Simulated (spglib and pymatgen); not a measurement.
## Zr3Hg in Pm-3n

Space group Pm-3n (No. 223); a = b = c = 5.591 Å, α = β = γ = 90.00°

```csv
atom,site,symmetry,x,y,z
Zr,6c,-4m.2,0.0000,0.5000,0.2500
Hg,2a,m-3.,0.0000,0.0000,0.0000
```

In a 2×2×2 supercell of the conventional cell, repeated periodically, the Hg atom at (0.0000, 0.0000, 0.0000) of the first cell is replaced by Sc; no atom relaxes.

Question: What space group results, and how do the sites split?

Answer: Cubic, point group m-3 (order 24, from 48), Pearson symbol cP64. (No energy is implied.) Sites in one of the equivalent settings:

Space group Pm-3 (No. 200); a = b = c = 11.1824 Å, α = β = γ = 90.00°

```csv
atom,site,symmetry,x,y,z
Zr,12j,m..,0.0000,0.2500,0.1250
Zr,12k,m..,0.1250,0.5000,0.2500
Zr,12j,m..,0.0000,0.2500,0.3750
Zr,12k,m..,0.2500,0.3750,0.5000
Hg,8i,.3.,0.2500,0.2500,0.2500
Sc,1a,m-3.,0.0000,0.0000,0.0000
Hg,3d,mmm..,0.0000,0.0000,0.5000
Hg,3c,mmm..,0.0000,0.5000,0.5000
Hg,1b,m-3.,0.5000,0.5000,0.5000
```

The structure is the DFT-relaxed one (GGA, GGA+U or r2SCAN) of Materials Project entry mp-1630. Analysis: spglib and pymatgen, 0.01 Å.
